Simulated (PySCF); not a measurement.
Gas-phase reaction: 3 GeH₂Cl₂ → 2 GeH₃Cl + GeCl₂ + Cl₂

Computed with PySCF and rigid-rotor harmonic-oscillator thermochemistry at 1 bar. † marks an energy on the PBE0/def2-TZVP geometry and frequencies. MP2 and CCSD(T) freeze the core. All species are closed-shell singlets. B3LYP is the form with VWN-RPA correlation. Ge: all electrons, no relativistic terms. MP2 isn't extrapolated to the basis-set limit. CCSD(T) isn't extrapolated to the basis-set limit.

MP2/def2-TZVPP† gives ΔH°(298 K) = 397 kJ.

What do CCSD(T)/def2-SVP†, PBE/def2-TZVP†, B3LYP/def2-TZVP† give?

CCSD(T)/def2-SVP†: 375 kJ; PBE/def2-TZVP†: 315 kJ; B3LYP/def2-TZVP†: 312 kJ. For scale, ΔH°(298 K) is 397 kJ at this level, 349 kJ at ωB97M-V/def2-TZVP†, and runs from 228 to 409 kJ over the 20 levels computed.
